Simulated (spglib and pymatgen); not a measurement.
Space group P2₁/m (No. 11); a = 7.9365 Å, b = 4.2052 Å, c = 13.4970 Å, α = γ = 90.00°, β = 90.31°

| atom | site | symmetry | x | y | z |
|---|---|---|---|---|---|
| Pr | 2e | m | 0.0794 | 0.2500 | 0.8403 |
| Pr | 2e | m | 0.5762 | 0.2500 | 0.3410 |
| Br | 2e | m | 0.3351 | 0.7500 | 0.2732 |
| Br | 2e | m | 0.1473 | 0.2500 | 0.0698 |
| Br | 2e | m | 0.3097 | 0.2500 | 0.5114 |
| Br | 2e | m | 0.0464 | 0.7500 | 0.6801 |
| Br | 2e | m | 0.6508 | 0.2500 | 0.1206 |

Task: List all atoms of the conventional cell.

Result: 14 atoms, in fractional coordinates:

| atom | x | y | z |
|---|---|---|---|
| Pr | 0.0794 | 0.2500 | 0.8403 |
| Pr | 0.9206 | 0.7500 | 0.1597 |
| Pr | 0.4238 | 0.7500 | 0.6590 |
| Pr | 0.5762 | 0.2500 | 0.3410 |
| Br | 0.3351 | 0.7500 | 0.2732 |
| Br | 0.6649 | 0.2500 | 0.7268 |
| Br | 0.1473 | 0.2500 | 0.0698 |
| Br | 0.8527 | 0.7500 | 0.9302 |
| Br | 0.3097 | 0.2500 | 0.5114 |
| Br | 0.6903 | 0.7500 | 0.4886 |
| Br | 0.0464 | 0.7500 | 0.6801 |
| Br | 0.9536 | 0.2500 | 0.3199 |
| Br | 0.3492 | 0.7500 | 0.8794 |
| Br | 0.6508 | 0.2500 | 0.1206 |

Coordinates from mp-23169 of the Materials Project (computed, not measured). (spglib and pymatgen; tolerance 0.01 Å.)
